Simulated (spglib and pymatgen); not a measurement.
Simulated powder pattern, Fe Kα, λ = 1.93735 Å (kinematic, ideal powder, no thermal factors, no anomalous dispersion; the 14 strongest lines at most, above 1 %, up to 2θ = 90°):

| 2θ (°) | I/Imax (%) |
|---|---|
| 16.76 | 52 |
| 30.27 | 100 |
| 39.67 | 60 |
| 50.04 | 89 |
| 51.35 | 44 |
| 51.86 | 12 |
| 54.41 | 11 |
| 58.42 | 12 |
| 60.78 | 29 |
| 71.33 | 6.3 |
| 75.58 | 15 |
| 75.99 | 16 |
| 81.48 | 10.0 |
| 88.92 | 13 |

**Question.** Which structure gives this pattern?
(A) AgI, F-43m (No. 216), a = b = c = 6.5642 Å, α = β = γ = 90.00°
(B) AgI, P6₃mc (No. 186), a = b = 4.5063 Å, c = 15.2624 Å, α = β = 90.00°, γ = 120.00°
(C) AgI, P6₃mc (No. 186), a = b = 4.6586 Å, c = 7.5527 Å, α = β = 90.00°, γ = 120.00°
(D) AgI, P4/nmm, origin choice 1 (No. 129), a = b = 4.4714 Å, c = 6.6454 Å, α = β = γ = 90.00°

**Answer.** D, AgI, P4/nmm, origin choice 1 (No. 129), a = b = 4.4714 Å, c = 6.6454 Å, α = β = γ = 90.00°

Other candidates: AgI, DFT-relaxed, Materials Project mp-22925; AgI, DFT-relaxed, Materials Project mp-22894; AgI, DFT-relaxed, Materials Project mp-580941.

Structure: Materials Project mp-567809, relaxed with DFT. Analysis: spglib and pymatgen, 0.01 Å.
